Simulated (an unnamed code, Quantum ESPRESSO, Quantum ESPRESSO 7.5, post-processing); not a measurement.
# 1T-GeClBr, 1 layer in an electric field

How does 1T-GeClBr, 1 layer respond to a gate-like field without added charge?

Method: plane-wave DFT, LDA, GBRV ultrasoft pseudopotentials (geometry and cross-check by the unnamed code with PAW datasets; geometry under PBE), in Quantum ESPRESSO 7.5.

This is a report of a sequence of runs, with most program output left out.

## (1) The structure

The cell holds 3 atoms: 1 Br, 1 Ge and 1 Cl. Cell: a = 3.164 Å, b = 3.164 Å, c = 19.684 Å, α = 90.0°, β = 90.0°, γ = 120.0°. It derives from GeClBr. Vacuum lies along c.

This sheet is a model structure: its symmetry is held, and its stability is not tested here.

## (2) Relaxation with the unnamed code

The geometry comes first, from a plane-wave PAW code, so that the later runs on this slab share one structure.

input.yaml reads:

```yaml
crystal:
  lattice:
    - [3.16364, 0.0, 0.0]
    - [-1.58182, 2.7397926084, 0.0]
    - [0.0, 0.0, 19.6844938982]
  atoms:
    - { symbol: Br, position: [0.6666666667, 0.3333333333, 0.4318119655] }
    - { symbol: Ge, position: [0.0, 0.0, 0.5077323533] }
    - { symbol: Cl, position: [0.3333333333, 0.6666666667, 0.5681880345] }
kpoints:
  mp_grid: { grid: [12, 12, 1] }
hamiltonian:
  xc: pbe
scf:
  occupations: { method: fermi_dirac, width: 0.05 }
  convergence: { dr2_threshold: 1.0e-08 }
efield:
  axis: 3
  dipole_correction: true
  ramp_position: 0.97
  ramp_width: 0.04
relax:
  f_tol: 0.01
  cell: { fix: [c, alpha, beta] }
output:
  write_potential: true
  write_density: true
  volumetric_format: npy
```

Command:

```bash
$ dft run input.yaml --threads 4 --pin off --max-ram 8192MiB --backend cpu --events-out ev --progress --plain --runs-dir out
```

It took 17 s on 4 threads of Intel Xeon Platinum 8375C at 2.90GHz (Ice Lake), shared host; peak memory 0.63 GiB.

The steps of the relaxation:

```tsv
step	energy less that of the first step (eV)	largest force component (eV/Å)	pressure (GPa)	volume (Å³)
1	0.0000	7.0647	20.27	170.62
2	-3.2389	4.0035	10.65	184.53
3	-4.7911	1.1851	4.45	202.21
4	-5.2623	0.3716	2.01	221.12
5	-5.4458	0.0847	0.53	240.28
6	-5.4644	0.0169	-0.07	249.55
7	-5.4645	0.0070	-0.05	248.99
8*	-5.5666	0.0059	0.57	248.99
9	-5.6099	0.0235	0.30	260.07
10	-5.6265	0.0043	0.03	272.00
11	-5.6267	0.0019	0.01	273.45
12*	-5.6273	0.0018	0.00	273.45
```

Relaxation steps marked * repeat the geometry before them on a plane-wave basis chosen anew for their cell, so energy and pressure can jump there.

```tsv
cell as run	before	after	change
a (Å)	3.164	4.005	+26.6 %
b (Å)	3.164	4.005	+26.6 %
```

The atoms that moved most (Å, along periodic axes as changes of fractional coordinates times the final cell, across vacuum about the mean position):

```tsv
atom	dx	dy	dz	length
Cl3	0.000	0.000	0.207	0.207
Br1	0.000	0.000	-0.179	0.179
Ge2	0.000	0.000	-0.028	0.028
```

The relaxed structure:

```cif
data_structure
_symmetry_space_group_name_H-M 'P 1'
_symmetry_Int_Tables_number 1
_cell_length_a 4.0051
_cell_length_b 4.0051
_cell_length_c 19.6845
_cell_angle_alpha 90.000
_cell_angle_beta 90.000
_cell_angle_gamma 120.000
_cell_volume 273.45
loop_
_atom_site_label
_atom_site_type_symbol
_atom_site_fract_x
_atom_site_fract_y
_atom_site_fract_z
_atom_site_occupancy
Br1 Br 0.66667 0.33333 0.42274 1
Ge2 Ge 0.00000 0.00000 0.50630 1
Cl3 Cl 0.33333 0.66667 0.57870 1
```

Numbers from this step:

* free energy: -8159.6841 eV
* Fermi energy: -2.461 eV
* gap by band count: 2.528 eV
* symmetry operations: 6
* dipole along the normal: -0.02145 e·Å
* vacuum level at the upper face over a Fermi level inside the gap: 5.639 eV
* vacuum level at the lower face over a Fermi level inside the gap: 5.360 eV

## (3) SCF with pw.x: no field

The zero-field run is the reference. tefield and dipfield are on already, so that all runs share k-points and boundary.

Level of this step: plane-wave DFT, LDA, GBRV ultrasoft pseudopotentials (Quantum ESPRESSO 7.5).

f0.in reads:

```
&control
  prefix = 'f0'
  outdir = './out'
  pseudo_dir = './pseudo'
  calculation = 'scf'
  tprnfor = .true.
  tefield = .true.
  dipfield = .true.
/
&system
  ibrav = 0
  nat = 3
  ntyp = 3
  ecutwfc = 40
  ecutrho = 200
  occupations = 'smearing'
  smearing = 'fd'
  degauss = 0.004
  edir = 3
  emaxpos = 0.97
  eopreg = 0.04
  eamp = 0.0
/
&electrons
  conv_thr = 1e-09
  mixing_beta = 0.4
  electron_maxstep = 120
  mixing_mode = 'plain'
/
ATOMIC_SPECIES
  Br  79.9040  br_lda_v1.4.uspp.F.UPF
  Ge  72.6300  ge_lda_v1.4.uspp.F.UPF
  Cl  35.4500  cl_lda_v1.4.uspp.F.UPF
CELL_PARAMETERS angstrom
  4.00510624030028 -0.00000000000000 0.00000000000000
  -2.00255312015014 3.46852374895563 0.00000000000000
  0.00000000000000 0.00000000000000 19.68449389820000
ATOMIC_POSITIONS crystal
  Br  0.666666666667 0.333333333333 0.422738007866
  Ge  -0.000000000000 -0.000000000000 0.506296698427
  Cl  0.333333333333 0.666666666667 0.578697647007
K_POINTS automatic
  12 12 1 0 0 0
```

Command:

```bash
$ OMP_NUM_THREADS=1 mpirun -n 4 pw.x -nk 4 -in f0.in > f0.out
```

Numbers from this step:

```
free energy                          : -3987.2686 eV
Fermi energy                         : -2.796 eV
dipole along the normal              : -0.02049 e·Å
valence top, on the run's zero       : -4.079 eV
conduction bottom, on the run's zero : -1.699 eV
gap by band count                    : 2.379 eV
```

By routine:

```tsv
routine	calls
PWSCF	1
electrons	1
c_bands	11
cegterg	209
h_psi	995
vloc_psi	995
fftw	22378
sum_band	11
init_run	1
newd	11
calbec	1280
init_us_2	456
h_psi:calbec	995
wfcinit	1
```

The run needed 10 iterations to bring the estimated error under 1e-09 Ry; the largest force on any atom, held or free, is 0.41 eV/Å.

## (4) Potential by pp.x

plot_num = 11 writes the bare and Hartree potential. It leaves out exchange and correlation, which fade slowly, so it flattens close to the surface.

f0.pot.in reads:

```
&inputpp
  prefix = 'f0'
  outdir = './out'
  filplot = 'f0.pot.dat'
  plot_num = 11
/
```

Command:

```bash
$ OMP_NUM_THREADS=1 mpirun -n 4 pp.x -in f0.pot.in > f0.pot.out
```

Read from the output:

| Item | Value |
| --- | --- |
| slope of the potential above | 1.28e-5 eV/Å |
| upper vacuum line continued to the top atoms, over the valence top | 7.226 eV |
| slope of the potential below | -1.37e-5 eV/Å |
| lower vacuum line continued to the bottom atoms, over the valence top | 6.959 eV |
| vacuum level at the upper face over the valence top of the mesh | 7.226 eV |
| vacuum level at the lower face over the valence top of the mesh | 6.959 eV |

The vacuum is flat to 0.1 meV/Å, so its level is well defined. Inside the slab the curve depends on the local part of the pseudopotentials; only the vacuum level has a meaning of its own.

## (5) Band structure: no field

The density is frozen and the levels are solved along a path.

f0.bands.in, as its differences from the input of step 3:

```diff
@@ -1,7 +1,6 @@
 &control
-  prefix = 'f0'
+  prefix = 'f0.bands'
   outdir = './out'
   pseudo_dir = './pseudo'
-  calculation = 'scf'
-  tprnfor = .true.
+  calculation = 'bands'
   tefield = .true.
@@ -22,8 +21,9 @@
   eamp = 0.0
+  nbnd = 20
 /
 &electrons
-  conv_thr = 1e-09
+  conv_thr = 1e-07
   mixing_beta = 0.4
   electron_maxstep = 120
-  mixing_mode = 'plain'
+  mixing_mode = 'local-TF'
 /
@@ -41,3 +41,7 @@
   Cl  0.333333333333 0.666666666667 0.578697647007
-K_POINTS automatic
-  12 12 1 0 0 0
+K_POINTS crystal_b
+4
+  0.0000000000 0.0000000000 0.0000000000 14
+  0.5000000000 0.0000000000 0.0000000000 14
+  0.3333333333 0.3333333333 0.0000000000 14
+  0.0000000000 0.0000000000 0.0000000000 1
```

Command:

```bash
$ cp -r out/f0.save out/f0.bands.save
$ cp out/f0.xml out/f0.bands.xml
$ OMP_NUM_THREADS=1 mpirun -n 4 pw.x -nk 4 -in f0.bands.in > f0.bands.out
```

Numbers from this step:

* conduction bottom, on the run's zero: -1.700 eV

Band numbers count within the set of bands kept for display. Electronic bands along the path, in eV, zero at the highest filled level of the SCF mesh; v1 is the highest filled band, c1 the lowest empty one:

```tsv
point	v4	v3	v2	v1	c1	c2	c3	c4
Γ	-1.50	-1.02	-1.02	-0.57	2.38	3.75	3.75	6.39
halfway	-2.11	-1.43	-1.14	-0.11	3.17	4.25	4.25	7.05
M	-2.36	-1.42	-1.29	-0.59	3.42	4.56	4.83	6.72
halfway	-2.54	-1.52	-1.39	-0.20	3.96	4.40	4.81	7.28
K	-2.93	-1.54	-1.42	0.00	4.29	4.48	4.80	8.44
halfway	-1.96	-1.54	-1.27	-0.01	3.64	3.94	4.46	7.32
Γ	-1.50	-1.02	-1.02	-0.57	2.38	3.75	3.75	6.39
```

Along this path the valence top lies at K and the conduction bottom at Γ.

## (6) Self-consistent run: field 0.1 V/Å

eamp is the field in Hartree atomic units (1 a.u. = 51.42 V/Å). With dipfield on, it is the field in the vacuum beside an isolated sheet. The run starts from the density of the one before.

f1.in, as its differences from the input of step 3:

```diff
@@ -1,3 +1,3 @@
 &control
-  prefix = 'f0'
+  prefix = 'f1'
   outdir = './out'
@@ -21,3 +21,3 @@
   eopreg = 0.04
-  eamp = 0.0
+  eamp = 0.00194469
 /
@@ -28,2 +28,3 @@
   mixing_mode = 'plain'
+  startingpot = 'file'
 /
```

Command:

```bash
$ cp -r out/f0.save out/f1.save
$ OMP_NUM_THREADS=1 mpirun -n 4 pw.x -nk 4 -in f1.in > f1.out
```

Numbers from this step:

| Property | Result |
| --- | --- |
| free energy | -3987.2683 eV |
| Fermi energy | -2.800 eV |
| dipole along the normal | 0.01426 e·Å |
| valence top, on the run's zero | -4.070 eV |
| conduction bottom, on the run's zero | -1.691 eV |

The dipole goes from -0.0205 to 0.0143 e Å, 0.3475 e Å per V/Å.

## (7) Electrostatic potential

f1.pot.in reads:

```
&inputpp
  prefix = 'f1'
  outdir = './out'
  filplot = 'f1.pot.dat'
  plot_num = 11
/
```

Command:

```bash
$ OMP_NUM_THREADS=1 mpirun -n 4 pp.x -in f1.pot.in > f1.pot.out
```

This step gave:

- slope of the potential above: 0.1000 eV/Å
- upper vacuum line continued to the top atoms, over the valence top: 7.164 eV
- slope of the potential below: 0.09999 eV/Å
- lower vacuum line continued to the bottom atoms, over the valence top: 7.042 eV

The slope in the vacuum is 0.100 eV/Å for an applied 0.10 V/Å, as it should be.

## (8) Ground state: field 0.2 V/Å

f2.in, as its differences from the input of step 6:

```diff
@@ -1,3 +1,3 @@
 &control
-  prefix = 'f1'
+  prefix = 'f2'
   outdir = './out'
@@ -21,3 +21,3 @@
   eopreg = 0.04
-  eamp = 0.00194469
+  eamp = 0.00388938
 /
```

Command:

```bash
$ cp -r out/f0.save out/f2.save
$ OMP_NUM_THREADS=1 mpirun -n 4 pw.x -nk 4 -in f2.in > f2.out
```

This step gave:

| Property | Result |
| --- | --- |
| free energy | -3987.2715 eV |
| Fermi energy | -2.814 eV |
| dipole along the normal | 0.04901 e·Å |
| valence top, on the run's zero | -4.062 eV |
| conduction bottom, on the run's zero | -1.684 eV |
| gap by band count | 2.378 eV |

The dipole goes from -0.0205 to 0.0490 e Å, 0.3475 e Å per V/Å.

## (9) Electrostatic potential

f2.pot.in reads:

```
&inputpp
  prefix = 'f2'
  outdir = './out'
  filplot = 'f2.pot.dat'
  plot_num = 11
/
```

Command:

```bash
$ OMP_NUM_THREADS=1 mpirun -n 4 pp.x -in f2.pot.in > f2.pot.out
```

This step gave:

```
slope of the potential above                                          : 0.2000 eV/Å
upper vacuum line continued to the top atoms, over the valence top    : 7.102 eV
slope of the potential below                                          : 0.2000 eV/Å
lower vacuum line continued to the bottom atoms, over the valence top : 7.126 eV
```

The slope in the vacuum is 0.200 eV/Å for an applied 0.20 V/Å, as it should be.

## (10) Band structure: field 0.2 V/Å

f2.bands.in, as its differences from the input of step 5:

```diff
@@ -1,3 +1,3 @@
 &control
-  prefix = 'f0.bands'
+  prefix = 'f2.bands'
   outdir = './out'
@@ -20,3 +20,3 @@
   eopreg = 0.04
-  eamp = 0.0
+  eamp = 0.00388938
   nbnd = 20
```

Command:

```bash
$ cp -r out/f2.save out/f2.bands.save
$ cp out/f2.xml out/f2.bands.xml
$ OMP_NUM_THREADS=1 mpirun -n 4 pw.x -nk 4 -in f2.bands.in > f2.bands.out
```

Band numbers count within the set of bands kept for display. The electronic bands at the labelled points (eV, zero at the highest filled level of the SCF mesh; v1 is the highest filled band, c1 the lowest empty one):

```tsv
point	v4	v3	v2	v1	c1	c2	c3	c4
Γ	-1.49	-1.05	-1.05	-0.58	2.38	3.75	3.75	5.86
halfway	-2.12	-1.43	-1.16	-0.11	3.17	4.25	4.25	6.60
M	-2.36	-1.42	-1.30	-0.59	3.42	4.56	4.83	6.71
halfway	-2.53	-1.53	-1.40	-0.20	3.96	4.40	4.81	7.27
K	-2.92	-1.53	-1.44	0.00	4.29	4.48	4.81	8.40
halfway	-1.95	-1.55	-1.27	-0.01	3.64	3.93	4.46	6.86
Γ	-1.49	-1.05	-1.05	-0.58	2.38	3.75	3.75	5.86
```

Upper empty bands that drop with the field can be states of the vacuum, held by the sawtooth; they depend on the cell's width.

Along this path the valence top lies at K and the conduction bottom at Γ.

## (11) Ground state: field 0.4 V/Å

f3.in, as its differences from the input of step 8:

```diff
@@ -1,3 +1,3 @@
 &control
-  prefix = 'f2'
+  prefix = 'f3'
   outdir = './out'
@@ -21,3 +21,3 @@
   eopreg = 0.04
-  eamp = 0.00388938
+  eamp = 0.00777876
 /
```

Command:

```bash
$ cp -r out/f0.save out/f3.save
$ OMP_NUM_THREADS=1 mpirun -n 4 pw.x -nk 4 -in f3.in > f3.out
```

This step gave:

```
free energy                          : -3987.2882 eV
Fermi energy                         : -2.747 eV
dipole along the normal              : 0.1186 e·Å
valence top, on the run's zero       : -4.048 eV
conduction bottom, on the run's zero : -1.672 eV
gap by band count                    : 2.376 eV
```

The dipole goes from -0.0205 to 0.1186 e Å, 0.3478 e Å per V/Å.

## (12) Potential by pp.x

f3.pot.in reads:

```
&inputpp
  prefix = 'f3'
  outdir = './out'
  filplot = 'f3.pot.dat'
  plot_num = 11
/
```

Command:

```bash
$ OMP_NUM_THREADS=1 mpirun -n 4 pp.x -in f3.pot.in > f3.pot.out
```

Numbers from this step:

```
slope of the potential above                                          : 0.4000 eV/Å
upper vacuum line continued to the top atoms, over the valence top    : 6.980 eV
slope of the potential below                                          : 0.4000 eV/Å
lower vacuum line continued to the bottom atoms, over the valence top : 7.297 eV
```

The slope in the vacuum is 0.400 eV/Å for an applied 0.40 V/Å, as it should be.

Each curve counts from the valence top of its own run.

The potential energy (potential at 0 V/Å) oscillates, so the rows of the table below give means over windows of 2.41 Å about each position, cut where the curve ends. Its maxima inside the range that stand out by 2 % of the span (Å: eV): 8.3: 8.65, 9.1: -0.128, 10.7: -1.04. Its minima: 7.8: 1.63, 9.0: -0.522, 10.0: -4.04, 11.4: -7.19.

The runs together. Potential energy against z; means over each step:

```tsv
z (Å)	potential at 0 V/Å (eV)	potential at 0.1 V/Å (eV)	potential at 0.2 V/Å (eV)	potential at 0.4 V/Å (eV)
1.21	6.96	6.35	5.74	4.52
3.62	6.96	6.57	6.18	5.41
6.03	6.79	6.64	6.49	6.19
8.44	2.72	2.70	2.68	2.65
10.85	-3.15	-3.14	-3.13	-3.11
13.26	6.76	6.89	7.03	7.29
15.67	7.23	7.59	7.96	8.69
18.08	7.22	7.81	8.40	9.59
```

## (13) Band structure: field 0.4 V/Å

f3.bands.in, as its differences from the input of step 10:

```diff
@@ -1,3 +1,3 @@
 &control
-  prefix = 'f2.bands'
+  prefix = 'f3.bands'
   outdir = './out'
@@ -20,3 +20,3 @@
   eopreg = 0.04
-  eamp = 0.00388938
+  eamp = 0.00777876
   nbnd = 20
```

Command:

```bash
$ cp -r out/f3.save out/f3.bands.save
$ cp out/f3.xml out/f3.bands.xml
$ OMP_NUM_THREADS=1 mpirun -n 4 pw.x -nk 4 -in f3.bands.in > f3.bands.out
```

Band numbers count within the set of bands kept for display. The electronic bands at the labelled points (eV, zero at the highest filled level of the SCF mesh; v1 is the highest filled band, c1 the lowest empty one):

```tsv
point	v4	v3	v2	v1	c1	c2	c3	c4
Γ	-1.48	-1.08	-1.08	-0.58	2.38	3.75	3.75	5.10
halfway	-2.12	-1.42	-1.18	-0.11	3.17	4.24	4.25	5.88
M	-2.35	-1.42	-1.31	-0.59	3.42	4.56	4.82	6.69
halfway	-2.53	-1.53	-1.40	-0.20	3.96	4.40	4.81	7.25
K	-2.92	-1.52	-1.46	0.00	4.29	4.47	4.81	8.30
halfway	-1.93	-1.57	-1.27	-0.02	3.65	3.92	4.46	6.14
Γ	-1.48	-1.08	-1.08	-0.58	2.38	3.75	3.75	5.10
```

Upper empty bands that drop with the field can be states of the vacuum, held by the sawtooth; they depend on the cell's width.

Along this path the valence top lies at K and the conduction bottom at Γ.

## (14) Density by pp.x

The density shows how far the electrons spill into the vacuum.

f0.rho.in reads:

```
&inputpp
  prefix = 'f0'
  outdir = './out'
  filplot = 'f0.rho.dat'
  plot_num = 0
/
```

Command:

```bash
$ OMP_NUM_THREADS=1 mpirun -n 4 pp.x -in f0.rho.in > f0.rho.out
```

This step gave:

* electrons by integration: 28.00 e

Mean over planes. Table of valence density, planar mean by z:

```tsv
z (Å)	valence density, planar mean (e/Å³)
5.0	5.6e-5
5.5	2.8e-4
6.0	0.00138
6.5	0.00704
7.0	0.0344
7.5	0.147
8.0	0.272
8.5	0.309
9.0	0.276
9.5	0.349
10.0	1.34
10.5	0.326
11.0	0.365
11.5	0.341
12.0	0.220
12.5	0.0517
13.0	0.00955
13.5	0.00176
14.0	3.2e-4
14.5	6.1e-5
```

Valence density in the ca plane at fractional y = 0.333, with atoms of Br within 0.2 Å of it. It is the smooth field of the valence electrons, not physical close to the nuclei.

Values in e/Å³, 6 rows by 16 columns, each cell a mean:
```
0.0 0.0 0.0 0.0 0.0 0.0 0.3 0.7 0.2 0.1 0.1 0.0 0.0 0.0 0.0 0.0
0.0 0.0 0.0 0.0 0.0 0.0 0.7 1.1 0.4 0.0 0.0 0.0 0.0 0.0 0.0 0.0
0.0 0.0 0.0 0.0 0.0 0.0 0.6 1.0 0.4 0.0 0.0 0.0 0.0 0.0 0.0 0.0
0.0 0.0 0.0 0.0 0.0 0.0 0.2 0.4 0.2 0.1 0.1 0.0 0.0 0.0 0.0 0.0
0.0 0.0 0.0 0.0 0.0 0.0 0.0 0.1 0.1 0.2 0.3 0.1 0.0 0.0 0.0 0.0
0.0 0.0 0.0 0.0 0.0 0.0 0.0 0.1 0.1 0.2 0.2 0.1 0.0 0.0 0.0 0.0
```
Columns run along c (16.0 Å, from fractional 0.06 to 0.87 of the cell), rows up along a (4.0 Å). Atoms in or near the plane, at fractional coordinates: Br at (0.42, 0.67).

The density integrates to 28.000 electrons, as the 28 of the input ask.

## (15) Density by pp.x

f2.rho.in reads:

```
&inputpp
  prefix = 'f2'
  outdir = './out'
  filplot = 'f2.rho.dat'
  plot_num = 0
/
```

Command:

```bash
$ OMP_NUM_THREADS=1 mpirun -n 4 pp.x -in f2.rho.in > f2.rho.out
```

## (16) Charge moved by a field of 0.2 V/Å

Read from the output:

```
largest charge moved across a plane : 0.001036 e/Å²
dipole step                         : -0.9053 eV
```

The planar mean by z:

```tsv
z (Å)	planar mean (e/Å³)
3	5.8e-8
4	7.3e-7
5	8.9e-6
6	9.2e-5
7	5.4e-4
8	3.2e-4
9	-2.2e-6
10	2.0e-5
11	-1.7e-4
12	-5.9e-4
13	-2.6e-4
14	-2.7e-5
15	-1.9e-6
16	-1.2e-7
17	-7.4e-9
```

Running integral, electrons below z against z:

```tsv
z (Å)	running integral, electrons below z (e/Å²)
3.5	9.2e-8
4.0	3.3e-7
4.5	1.2e-6
5.0	4.1e-6
5.5	1.4e-5
6.0	4.5e-5
6.5	1.3e-4
7.0	3.4e-4
7.5	6.7e-4
8.0	9.0e-4
8.5	0.00100
9.0	0.00103
9.5	0.00100
10.0	9.9e-4
10.5	0.00101
11.0	9.6e-4
11.5	8.4e-4
12.0	6.0e-4
12.5	2.9e-4
13.0	1.1e-4
13.5	3.3e-5
14.0	9.0e-6
14.5	2.4e-6
15.0	6.0e-7
15.5	1.5e-7
16.0	3.7e-8
```

(Part 1 of 2 ends here.)

[Logs are printed without paths, hosts, clocks, repeated set-up lines and the standing remarks that a program may print on its own settings, such as how far it seeks lower states.]

[Hosts, paths, dates, database ids (printed as entryN), source tags and the programs' standing remarks are cut or masked in the printed files.]

[Maps of the electrostatic potential energy from the unnamed code leave out the sawtooth potential of an applied field or a dipole correction, so their vacuum need not be flat; planar profiles and work functions include it.]
